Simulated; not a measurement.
## Gaps and decay in AgCl/KF stacks

Wanted: band edges and complex bands along the stacking of AgCl/KF. The crystals are AgCl rock salt(001) and KF rock salt(001), on a common net of side 3.833 Å (-3.4 % and +0.0 % against typed lattice constants near PBE's). Layer spacings come from each crystal relaxed along the normal on that net, and the joins take the mean spacing. The stacks are then relaxed. The first steps treat the bulk crystals alone. PBEsol has lattice constants of its own, so the true strain differs.

Calculated with an electronic-structure code; PBEsol DFT, plane waves, PAW files, in the first sound run; inputs show where later runs differ.

## (1) Set-up

The structure is tetragonal, space group I4/mmm (No. 139). Conventional cell: a = 3.833 Å, b = 3.833 Å, c = 5.743 Å, α = 90.00°, β = 90.00°, γ = 90.00°. Cl has 6 Ag at 2.71 to 2.87 Å nearest. Nearest to Ag lie 6 Cl at 2.71 to 2.87 Å. Farther neighbours and most contacts between anions are not listed.

## (2) Relaxing along the normal, strain -0.0337, crystal AgCl rock salt(001)

The crystal is held to the common net and relaxed along the normal.

Input file input.yaml:

```yaml
crystal:
  lattice:
    - [3.833, 0.0, 0.0]
    - [0.0, 3.833, 0.0]
    - [0.0, 0.0, 5.7425235908]
  atoms:
    - { symbol: Cl, position: [0.0, 0.0, 0.0] }
    - { symbol: Ag, position: [0.5, 0.5, 0.0] }
    - { symbol: Cl, position: [0.5, 0.5, 0.5] }
    - { symbol: Ag, position: [0.0, 0.0, 0.5] }
kpoints:
  mp_grid: { grid: [6, 6, 4] }
scf:
  occupations: { method: fixed }
  max_iter: 120
hamiltonian:
  xc: pbesol
output: {}
relax:
  f_tol: 0.01
  max_steps: 40
  cell: { fix: [a, b, angles] }
```

On the command line:

```sh
$ dft run input.yaml --threads 4 --pin off --max-ram 10240MiB --backend cpu --events-out ev --progress --plain --runs-dir out
```

Numbers of over 12 decimals in the logs are rounded to 6 here.

What it wrote:

```text
Engine: dft, aarch64-unknown-linux-gnu
Pseudopotentials: kind: paw
Pseudopotential: Cl, paw, valence charge 7, recommended cutoff 420 eV (normal), Cl.paw
Pseudopotential: Ag, paw, valence charge 19, recommended cutoff 420 eV (normal), Ag.paw
Functional definition: PBEsol
  exchange = pbesol_x
  correlation = pbesol_c
Crystal: 4 atoms, lattice volume = 84.369 Å³
Basis set: ecut = 420 eV, 1635 PW (Γ), exchange–correlation on 54×54×80 points (8 copies of the dense FFT grid, shifted against one another)
Bands: 32, of which v1, the nominal top of the filled ones, is band 26 counted from 1 (25 counted from 0)
Symmetry: 32 space group operations
Space group: I4/mmm (ITA 139), of the structure as read, at distance tolerance 4.4e-5 Å
k-points: 30 of 144
Non-local potential: Cl, projectors of the file, l = 0: 2, l = 1: 2, l = 2: 2
Non-local potential: Ag, projectors of the file, l = 0: 3, l = 1: 2, l = 2: 2, l = 3: 1
PAW form: soft (Blöchl's): semilocal exchange-correlation on the pseudo side does not see the compensation charge
PAW frozen core: Cl, regenerated for the run's functional, and the local potential with it (the file was generated under x = pbe(κ = 0.804, μ = 0.219515), c = pbe(β = 0.066725))
PAW frozen core: Ag, regenerated for the run's functional, and the local potential with it (the file was generated under x = pbe(κ = 0.804, μ = 0.219515), c = pbe(β = 0.066725))
PAW one-centre angular grid: Cl, 110 points (default); XC on 64 Gauss nodes
PAW one-centre angular grid: Ag, 590 points (default); XC on 64 Gauss nodes
Initial density: superposition of atomic densities (neutral atoms: chi_scale 0, normalization atom), corrected by the library's trained network
Initial wavefunctions: pseudopotential atomic-orbital guess
Functional: x = pbesol(κ = 0.804, μ = 0.123457), c = pbesol(β = 0.046)
SCF iter   1: F=—  HF=-17167.589408 eV  |F-HF|=—  |Δ(HF+E_count)|=         —  Δρ=7.47e-3  dr2=5.13e-2  ethr=1.77e-3  ⟨swp⟩=4.0  Hψ=2939  notcnv=0  defer=113
preconditioner: auto → Resta (q_TF=auto, 2.517 Å⁻¹)  ε∞=6.8  [insulator: Δε(μ)=0.471 eV  Ē_g=10.107 eV  n_scr=20 (ndim 8)  ℏωp=24.3 eV  f_vac=0.032  ε∞_Penn≈6.8]
SCF iter   2: F=—  HF=-17167.576099 eV  |F-HF|=—  |Δ(HF+E_count)|=   1.33e-2  Δρ=2.60e-3  dr2=7.16e-3  ethr=9.86e-5  ⟨swp⟩=2.3  Hψ=1694  notcnv=0  defer=120
SCF iter   3: F=—  HF=-17167.574202 eV  |F-HF|=—  |Δ(HF+E_count)|=   1.90e-3  Δρ=8.30e-4  dr2=5.96e-4  ethr=1.38e-5  ⟨swp⟩=2.1  Hψ=1469  notcnv=0  defer=90
automatic band count: iteration 3 solves 31 bands in place of 32: the levels show a gap, and the empty bands left out lie too high to hold charge; the band table lists the bands solved (type scf.n_extra_bands for more)
SCF iter   4: F=—  HF=-17167.574203 eV  |F-HF|=—  |Δ(HF+E_count)|=   9.05e-7  Δρ=2.78e-4  dr2=5.78e-5  ethr=1.15e-6  ⟨swp⟩=2.5  Hψ=1434  notcnv=0  defer=44
SCF iter   5: F=—  HF=-17167.574264 eV  |F-HF|=—  |Δ(HF+E_count)|=   6.08e-5  Δρ=5.66e-5  dr2=2.52e-6  ethr=1.11e-7  ⟨swp⟩=2.3  Hψ=1189  notcnv=0  defer=27
SCF iter   6: F=-17167.574268 eV  HF=-17167.574268 eV  |F-HF|=1.05e-7  |Δ(HF+E_count)|=   4.25e-6  Δρ=9.04e-6  dr2=6.68e-8  ethr=1.92e-10  ⟨swp⟩=3.0  Hψ=3764  notcnv=0
SCF 1 converged in 6 iterations: F = -17167.574268 eV  dr2 = 6.68e-8
  greatest PAW one-centre occupation: 1.001 electrons in one spin orbital (limit 2), on the Ag atom at site 3 (counted from 0), in its partial waves of l = 0
relax step   1: F+E_penalty+E_count = -17167.57426792 eV  Δ(F+E_penalty+E_count) = +0.000e0 eV  max|allowed force component| = 1.152e-28 eV/Å  Δτ_max = 0.0000 Å  P = -1.848 GPa  Ω = 84.369 Å³  fix = [a, b, alpha, beta, gamma]  reactions: a -1.496, b -1.496 GPa  (6 SCF iters, dr2 threshold 1.00e-7 eV, accepted)
Crystal: 4 atoms, lattice volume = 81.956 Å³
Basis set: ecut = 420 eV, 1603 PW (Γ), exchange–correlation on 54×54×80 points (8 copies of the dense FFT grid, shifted against one another)
Initial density: handed on by an earlier stage of this run
Initial wavefunctions: those handed on with the density
iter 1 solved again at ethr=3.43e-6 eV; its pass at ethr=3.10e-3 eV (dr2=1.78e-3 eV) is discarded
SCF iter   1: F=—  HF=-17167.604053 eV  |F-HF|=—  |Δ(HF+E_count)|=         —  Δρ=1.39e-3  dr2=1.52e-3  ethr=3.43e-6  ⟨swp⟩=2.8  Hψ=4482  notcnv=0  defer=60
automatic band count: iteration 1 solves 30 bands in place of 32: the levels show a gap, and the empty bands left out lie too high to hold charge; the band table lists the bands solved (type scf.n_extra_bands for more)
preconditioner: auto → Resta (q_TF=auto, 2.529 Å⁻¹)  ε∞=7.9  [insulator: Δε(μ)=0.637 eV  Ē_g=9.359 eV  n_scr=20 (ndim 8)  ℏωp=24.6 eV  f_vac=0.022  ε∞_Penn≈7.9]
SCF iter   2: F=—  HF=-17167.603634 eV  |F-HF|=—  |Δ(HF+E_count)|=   4.19e-4  Δρ=7.34e-4  dr2=3.25e-4  ethr=2.92e-6  ⟨swp⟩=2.2  Hψ=1238  notcnv=0  defer=58
SCF iter   3: F=—  HF=-17167.603539 eV  |F-HF|=—  |Δ(HF+E_count)|=   9.56e-5  Δρ=1.56e-4  dr2=2.49e-5  ethr=6.26e-7  ⟨swp⟩=2.6  Hψ=1558  notcnv=0  defer=4
SCF iter   4: F=—  HF=-17167.603533 eV  |F-HF|=—  |Δ(HF+E_count)|=   5.60e-6  Δρ=5.98e-5  dr2=2.08e-6  ethr=4.79e-8  ⟨swp⟩=2.1  Hψ=1290  notcnv=0  defer=5
SCF iter   5: F=-17167.603533 eV  HF=-17167.603533 eV  |F-HF|=9.52e-8  |Δ(HF+E_count)|=   4.22e-7  Δρ=1.29e-5  dr2=1.20e-7  ethr=7.69e-10  ⟨swp⟩=4.0  Hψ=3040  notcnv=0
SCF 2 converged in 5 iterations: F = -17167.603533 eV  dr2 = 1.20e-7
relax step   2: F+E_penalty+E_count = -17167.60353347 eV  Δ(F+E_penalty+E_count) = -2.927e-2 eV  max|allowed force component| = 1.121e-28 eV/Å  Δτ_max = 0.0000 Å  P = -0.667 GPa  Ω = 81.956 Å³  energy of the carried Pulay correction = +3.306e-4 eV  fix = [a, b, alpha, beta, gamma]  reactions: a -0.409, b -0.409 GPa  (5 SCF iters, dr2 threshold 4.00e-7 eV, accepted)
Crystal: 4 atoms, lattice volume = 79.877 Å³
Basis set: ecut = 420 eV, 1539 PW (Γ), exchange–correlation on 54×54×80 points (8 copies of the dense FFT grid, shifted against one another)
iter 1 solved again at ethr=2.04e-6 eV; its pass at ethr=3.10e-3 eV (dr2=1.06e-3 eV) is discarded
SCF iter   1: F=—  HF=-17167.608534 eV  |F-HF|=—  |Δ(HF+E_count)|=         —  Δρ=1.19e-3  dr2=8.87e-4  ethr=2.04e-6  ⟨swp⟩=1.8  Hψ=4566  notcnv=0  defer=59
automatic band count: iteration 1 solves 30 bands in place of 32: the levels show a gap, and the empty bands left out lie too high to hold charge; the band table lists the bands solved (type scf.n_extra_bands for more)
preconditioner: auto → Resta (q_TF=auto, 2.540 Å⁻¹)  ε∞=7.9  [insulator: Δε(μ)=0.717 eV  Ē_g=9.482 eV  n_scr=20 (ndim 8)  ℏωp=24.9 eV  f_vac=0.017  ε∞_Penn≈7.9]
SCF iter   2: F=—  HF=-17167.608301 eV  |F-HF|=—  |Δ(HF+E_count)|=   2.33e-4  Δρ=6.46e-4  dr2=2.22e-4  ethr=1.71e-6  ⟨swp⟩=2.2  Hψ=1275  notcnv=0  defer=37
SCF iter   3: F=—  HF=-17167.608238 eV  |F-HF|=—  |Δ(HF+E_count)|=   6.28e-5  Δρ=1.18e-4  dr2=1.44e-5  ethr=4.26e-7  ⟨swp⟩=2.6  Hψ=1652  notcnv=0  defer=1
SCF iter   4: F=—  HF=-17167.608235 eV  |F-HF|=—  |Δ(HF+E_count)|=   2.69e-6  Δρ=4.93e-5  dr2=1.43e-6  ethr=2.76e-8  ⟨swp⟩=2.4  Hψ=1411  notcnv=0  defer=1
SCF iter   5: F=-17167.608236 eV  HF=-17167.608236 eV  |F-HF|=7.25e-8  |Δ(HF+E_count)|=   4.03e-7  Δρ=1.06e-5  dr2=9.16e-8  ethr=7.69e-10  ⟨swp⟩=4.0  Hψ=2991  notcnv=0
SCF 3 converged in 5 iterations: F = -17167.608236 eV  dr2 = 9.16e-8
relax step   3: F+E_penalty+E_count = -17167.60823590 eV  Δ(F+E_penalty+E_count) = -4.702e-3 eV  max|allowed force component| = 2.449e-29 eV/Å  Δτ_max = 0.0000 Å  P = +0.695 GPa  Ω = 79.877 Å³  energy of the carried Pulay correction = +6.242e-4 eV  fix = [a, b, alpha, beta, gamma]  reactions: a +0.735, b +0.735 GPa  (5 SCF iters, dr2 threshold 4.00e-7 eV, accepted)
[...]
relax step   4: F+E_penalty+E_count = -17167.60929458 eV  Δ(F+E_penalty+E_count) = -1.059e-3 eV  max|allowed force component| = 1.035e-29 eV/Å  Δτ_max = 0.0000 Å  P = +0.189 GPa  Ω = 80.588 Å³  energy of the carried Pulay correction = +5.230e-4 eV  fix = [a, b, alpha, beta, gamma]  reactions: a +0.321, b +0.321 GPa  (4 SCF iters, dr2 threshold 4.00e-7 eV, accepted)
[...]
relax step   5: F+E_penalty+E_count = -17167.60932519 eV  Δ(F+E_penalty+E_count) = -3.061e-5 eV  max|allowed force component| = 1.578e-29 eV/Å  Δτ_max = 0.0000 Å  P = +0.242 GPa  Ω = 80.510 Å³  energy of the carried Pulay correction = +5.340e-4 eV  fix = [a, b, alpha, beta, gamma]  reactions: a +0.365, b +0.365 GPa  (3 SCF iters, dr2 threshold 1.43e-8 eV, accepted)
Initial wavefunctions: pseudopotential atomic-orbital guess (no wavefunctions were taken with the density)
iter 1 solved again at ethr=3.30e-8 eV; its pass at ethr=3.10e-3 eV (dr2=1.72e-5 eV) is discarded
SCF iter   1: F=—  HF=-17167.608696 eV  |F-HF|=—  |Δ(HF+E_count)|=         —  Δρ=9.57e-5  dr2=1.06e-6  ethr=3.30e-8  ⟨swp⟩=3.0  Hψ=5488  notcnv=0  defer=120
preconditioner: auto → Resta (q_TF=auto, 2.537 Å⁻¹)  ε∞=6.7  [insulator: Δε(μ)=0.689 eV  Ē_g=10.388 eV  n_scr=20 (ndim 8)  ℏωp=24.8 eV  f_vac=0.019  ε∞_Penn≈6.7]
SCF iter   2: F=—  HF=-17167.608712 eV  |F-HF|=—  |Δ(HF+E_count)|=   1.60e-5  Δρ=4.73e-5  dr2=2.89e-7  ethr=2.04e-9  ⟨swp⟩=2.1  Hψ=1676  notcnv=0  defer=85
SCF iter   3: F=—  HF=-17167.608712 eV  |F-HF|=—  |Δ(HF+E_count)|=   3.42e-7  Δρ=1.38e-5  dr2=2.16e-8  ethr=5.56e-10  ⟨swp⟩=2.3  Hψ=1468  notcnv=0  defer=85
SCF iter   4: F=—  HF=-17167.608712 eV  |F-HF|=—  |Δ(HF+E_count)|=   3.25e-8  Δρ=8.12e-7  dr2=2.63e-10  ethr=4.15e-11  ⟨swp⟩=2.3  Hψ=1572  notcnv=0  defer=85
SCF iter   5: F=-17167.608712 eV  HF=-17167.608712 eV  |F-HF|=1.09e-11  |Δ(HF+E_count)|=  3.02e-10  Δρ=1.14e-7  dr2=9.82e-12  ethr=1.00e-12  ⟨swp⟩=4.1  Hψ=3424  notcnv=0
SCF 6 converged in 5 iterations: F = -17167.608712 eV  dr2 = 9.82e-12
relax step   6: F+E_penalty+E_count = -17167.60871210 eV  Δ(F+E_penalty+E_count) = +6.131e-4 eV  max|allowed force component| = 2.707e-29 eV/Å  Δτ_max = 0.0000 Å  P = +0.245 GPa  Ω = 80.510 Å³  fix = [a, b, alpha, beta, gamma]  reactions: a +0.367, b +0.367 GPa  stress off target by 2.50e-4 GPa on what of the cell is left free  SCF on the basis re-selected at this cell (its energy is not comparable with the rows above)  (5 SCF iters)
basis re-selected at this cell: Δ(F+E_penalty+E_count) = +6.131e-4 eV, ΔP = +0.003 GPa vs the last step (what re-selecting the basis moved, of the pressure what is left beyond the Pulay correction that the steps carried, after the strain that the cell walked since its last selection, with what the two solves' SCF thresholds leave and, on support functions, any second-order correction that the steps lacked; it is no m [...]
SCF converged after 5 iterations
Free energy (F): -17167.608712 eV
Harris-Foulkes:  -17167.608712 eV  (|F-HF|=1.09e-11)
Internal energy: -17167.608712 eV  (E = F + TS)
E sigma→0 (E₀):  -17167.608712 eV
Fermi energy:    9.044938 eV
--- Per-component energies (eV) ---
  E_band       = -682.924419
  E_kinetic    = 1378.333991
  E_local      = -6242.219960  (includes V_loc(G=0)·N_el)
  E_nonlocal   = 231.251358
  E_hartree    = 2741.777401
  E_xc         = -575.348522
  E_vxc        = -706.253963  (∫ρ·V_xc dr)
  E_paw        = -8959.643100  (= ΣΔE_a)
  E_vpaw       = -827.591508  (= ΣTr[D̂ρ^β])
  E_aug_tail   = 0.000798  (compensation charges beyond the density's cutoff)
  E_ewald      = -5742.563021
  E_core_change = 0.802342  (= ΣΔE_core)
  E_smearing   = -0.000000  (= −TS)
  E_closure    = 0.000000  (closes the sum)
  Σ components = -17167.608712   (vs F -17167.608712, Δ=0.00e0)
--- Forces (eV/Å), atoms counted from 1 ---
  atom   1  Cl     0.00000000     0.00000000     0.00000000
  atom   2  Ag    -0.00000000    -0.00000000     0.00000000
  atom   3  Cl     0.00000000     0.00000000     0.00000000
  atom   4  Ag    -0.00000000    -0.00000000    -0.00000000
  max |Σ_I F_I| component: 4.32e-29 eV/Å
--- Stress (GPa, compression-positive) ---
        0.367244      -0.000000      -0.000000
       -0.000000       0.367244       0.000000
       -0.000000       0.000000      -0.000250
  P = ⅓ Tr σ = 0.2447 GPa (2.447 kbar)
--- Relaxed structure (5 steps of the walk, 5 accepted, 1 SCFs on fresh bases) ---
  F+E_penalty+E_count = -17167.60871210 eV   max|allowed force component| = 2.707e-29 eV/Å   (the final SCF, on the basis selected at the relaxed cell)
  cell:  # Å, volume = 80.5096 Å³
    - [3.833, 0, 0]
    - [0, 3.833, 0]
    - [0, 0, 5.479866]
  atoms:
    - { symbol: Cl, position: [0, 0, 0] }
    - { symbol: Ag, position: [0.5, 0.5, 0] }
    - { symbol: Cl, position: [0.5, 0.5, 0.5] }
    - { symbol: Ag, position: [0, 0, 0.5] }
```

Elapsed: 4.5 s, on 4 threads of Arm Neoverse V2, shared host; peak memory 0.4 GiB; 16 s of CPU time.

The steps of the relaxation:

```
step  energy less that of the first step (eV)  largest force component (eV/Å)  pressure (GPa)  volume (Å³)
   1                                   0.0000                          0.0000           -1.85        84.37
   2                                  -0.0293                          0.0000           -0.67        81.96
   3                                  -0.0340                          0.0000            0.69        79.88
   4                                  -0.0350                          0.0000            0.19        80.59
   5                                  -0.0351                          0.0000            0.24        80.51
  6*                                  -0.0344                          0.0000            0.24        80.51
```

Relaxation steps marked * repeat the geometry before them on a plane-wave basis chosen anew for their cell, so energy and pressure can jump there.

The run keeps the 32 symmetry operations that it works with, so distortions that break them were not tested.

```
conventional cell, symmetrised  before  after  change
                         a (Å)   3.833  3.833  +0.0 %
                         b (Å)   3.833  3.833  +0.0 %
                         c (Å)   5.743  5.480  -4.6 %
              volume (Å³/atom)   21.09  20.13  -4.6 %
```

Final coordinates:

```cif
data_structure
_symmetry_space_group_name_H-M 'P 1'
_symmetry_Int_Tables_number 1
_cell_length_a 3.8330
_cell_length_b 3.8330
_cell_length_c 5.4799
_cell_angle_alpha 90.000
_cell_angle_beta 90.000
_cell_angle_gamma 90.000
_cell_volume 80.51
loop_
_atom_site_label
_atom_site_type_symbol
_atom_site_fract_x
_atom_site_fract_y
_atom_site_fract_z
_atom_site_occupancy
Cl1 Cl 0.00000 0.00000 0.00000 1
Ag2 Ag 0.50000 0.50000 0.00000 1
Cl3 Cl 0.50000 0.50000 0.50000 1
Ag4 Ag 0.00000 0.00000 0.50000 1
```

This step gave:

| Quantity | Value |
| --- | --- |
| free energy | -17167.6087 eV |
| Fermi energy | 9.045 eV |
| pressure | 0.2447 GPa |

The cell shrank by 4.6 % in volume.

## (3) The bulk crystal and its band edges, strain -0.0337, crystal AgCl rock salt(001)

The band edges of this cell are searched, off the mesh as well.

Edit input.yaml of step 2 so:

```diff
@@ -4,3 +4,3 @@
     - [0.0, 3.833, 0.0]
-    - [0.0, 0.0, 5.7425235908]
+    - [0.0, 0.0, 5.4798664281]
   atoms:
@@ -12,2 +12,3 @@
   mp_grid: { grid: [6, 6, 4] }
+  band_path: { path: [VBM, CBM], npoints: 24 }
 scf:
@@ -17,6 +18,7 @@
   xc: pbesol
-output: {}
-relax:
-  f_tol: 0.01
-  max_steps: 40
-  cell: { fix: [a, b, angles] }
+output:
+  eigenvalues: true
+checkpoint:
+  write: AgCl.run
+  compress: false
+  write_wavefunctions: false
```

What it wrote:

```text
[...]
Crystal: 4 atoms, lattice volume = 80.510 Å³
Basis set: ecut = 420 eV, 1563 PW (Γ)
Bands: 32, of which v1, the nominal top of the filled ones, is band 26 counted from 1 (25 counted from 0)
Symmetry: 32 space group operations
[...]
k-points: 30 of 144
[...]
SCF iter   1: F=—  HF=-17167.625149 eV  |F-HF|=—  |Δ(HF+E_count)|=         —  Δρ=8.02e-3  dr2=5.50e-2  ethr=1.77e-3  ⟨swp⟩=4.2  Hψ=2960  notcnv=0  defer=114
[...]
SCF iter   6: F=-17167.608711 eV  HF=-17167.608711 eV  |F-HF|=7.43e-8  |Δ(HF+E_count)|=   3.56e-6  Δρ=8.73e-6  dr2=5.90e-8  ethr=1.92e-10  ⟨swp⟩=7.1  Hψ=4070  notcnv=0
SCF 1 converged in 6 iterations: F = -17167.608711 eV  dr2 = 5.90e-8
[...]
NSCF: frozen V_eff on 40 k-points
[...]
SCF converged after 6 iterations
Free energy (F): -17167.608711 eV
[...]
Internal energy: -17167.608711 eV  (E = F + TS)
E sigma→0 (E₀):  -17167.608711 eV
Fermi energy:    9.045007 eV
[...]
--- Band table (eV; the first three rows and the last of 30) ---
  k-point 0: bands = [... 22 lower, 6.5298, 6.8534, 6.8534, 6.9732, 9.7335, 11.1425, 16.7574, 17.5912, ... 2 higher]
  k-point 1: bands = [... 22 lower, 6.9578, 6.9578, 7.2661, 7.3003, 10.7866, 11.7029, 16.8100, 16.9344, ... 2 higher]
  k-point 2: bands = [... 22 lower, 7.0358, 7.0358, 7.5012, 7.5012, 12.3679, 12.3679, 16.1427, 16.1427, ... 2 higher]
  k-point 29: bands = [... 22 lower, 6.8756, 6.8756, 7.6284, 7.6284, 13.0918, 13.0918, 16.7360, 16.7360, ... 2 higher]
```

Run time: 3.9 s. Hardware: 4 threads; peak memory 0.37 GiB; 14 s of CPU time.

This step gave:

```yaml
gap_on_the_k_mesh: 0.6885 eV
gap_on_path: 0.6885 eV, by band count; negative where bands overlap
edge_places_on_path: 0, 1.000 1/A along the path
```

The electronic bands at the labelled points (eV, zero at the Fermi level (highest filled level under fixed occupations); v1 is the highest filled band, c1 the lowest empty one):

```
  point     v4     v3     v2     v1    c1    c2    c3    c4
    VBM  -0.07  -0.07   0.00   0.00  3.82  3.82  6.73  6.73
halfway  -1.21  -1.11  -0.96  -0.93  2.82  3.83  6.32  7.56
    CBM  -2.52  -2.19  -2.19  -2.07  0.69  2.10  7.71  8.55
```

The searched edges give 0.688 eV, as on the mesh.

(Part 1 of 5 ends here.)

[Logs are printed without paths, hosts, clocks, repeated set-up lines and the standing remarks that a program may print on its own settings, such as how far it seeks lower states.]

[Hosts, paths, dates, database ids (printed as entryN), source tags and the programs' standing remarks are cut or masked in the printed files.]
